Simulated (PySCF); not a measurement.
Gas-phase reaction: 2 AlCl₃.NH₃ + 3 AlH₂Cl → 3 AlCl₃ + 2 AlH₃.NH₃

Energies from PySCF (xtb for GFN2), thermal terms from the rigid-rotor harmonic-oscillator model, ideal gas at 1 bar. † marks an energy on the PBE0/def2-TZVP geometry and frequencies; other levels use their own. 6-31G* has spherical d functions here. All species are closed-shell singlets. B3LYP is the form with VWN-RPA correlation. Adducts (AlCl₃.NH₃, AlH₃.NH₃) have no counterpoise correction, and HF, PBE, BLYP, B3LYP and PBE0 lack dispersion. AlH₂Cl, AlH₃.NH₃: computed as isolated molecules; such fragments, hydroxides, amides, oligomers or adducts are transient or little studied in the gas. The harmonic model lacks anharmonicity and excited electronic states, which grow with temperature; levels with a mode under 35 cm⁻¹ are left out. Soft modes under 120 cm⁻¹ make the harmonic entropy rough for AlCl₃.NH₃.

```csv
level,"ΔE electronic, kJ","ΔH°(298 K), kJ","ΔS°(298 K), J/K","ΔG°(600 K), kJ"
B3LYP/def2-TZVP†,94,93,-23,107
BLYP/def2-TZVP†,85,85,-23,99
GFN2-xTB,58,53,-17,64
HF/6-31G*,136,134,-20,146
M06-2X/def2-TZVP†,114,114,-23,128
LDA/def2-TZVP†,94,93,-23,107
ωB97M-V/def2-TZVP†,105,104,-23,118
ωB97X-V/def2-TZVP†,106,105,-23,120
```
ΔH° is lowest at GFN2-xTB and highest at HF/6-31G*. No reference value is set beside these.
